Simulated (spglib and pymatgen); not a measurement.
```cif
data_C2Ge6Nd10
_chemical_formula_sum 'Nd10 Ge6 C2'
_space_group_name_H-M_alt 'P63/mcm'
_space_group_IT_number 193
_space_group_name_Hall '-P 6c 2'
_cell_length_a 8.84879
_cell_length_b 8.84879
_cell_length_c 6.76138
_cell_angle_alpha 90.000
_cell_angle_beta 90.000
_cell_angle_gamma 120.000
loop_
_atom_site_label
_atom_site_type_symbol
_atom_site_symmetry_multiplicity
_atom_site_Wyckoff_symbol
_atom_site_fract_x
_atom_site_fract_y
_atom_site_fract_z
_atom_site_occupancy
Nd1 Nd 4 d 0.33333 0.66667 0.00000 1
Nd2 Nd 6 g 0.22233 0.22233 0.25000 1
Ge1 Ge 6 g 0.59096 0.59096 0.25000 1
C1 C 2 b 0.00000 0.00000 0.00000 1
```

Problem. What layers does a cut along (100) meet, and what is the surface unit cell?

Solution. Surface mesh 6.761 Å × 8.849 Å, angle 90.0°, area 59.83 Å². The stacking repeats (up to a lateral shift) every 7.663 Å. Layers (atoms within 0.1 Å grouped), per mesh:

```
layer  height (Å)       atoms  gap to next (Å)
-----  ----------  ----------  ---------------
1            0.00  Ge2 Nd2 C2             1.70
2            1.70         Nd2             0.85
3            2.55         Nd2             0.58
4            3.13         Ge2             1.39
5            4.53         Ge2             0.58
6            5.11         Nd2             0.85
7            5.96         Nd2             1.70
```

The structure is the DFT-relaxed one (GGA, GGA+U or r2SCAN) of Materials Project entry mp-1188470. (spglib and pymatgen; tolerance 0.01 Å.)
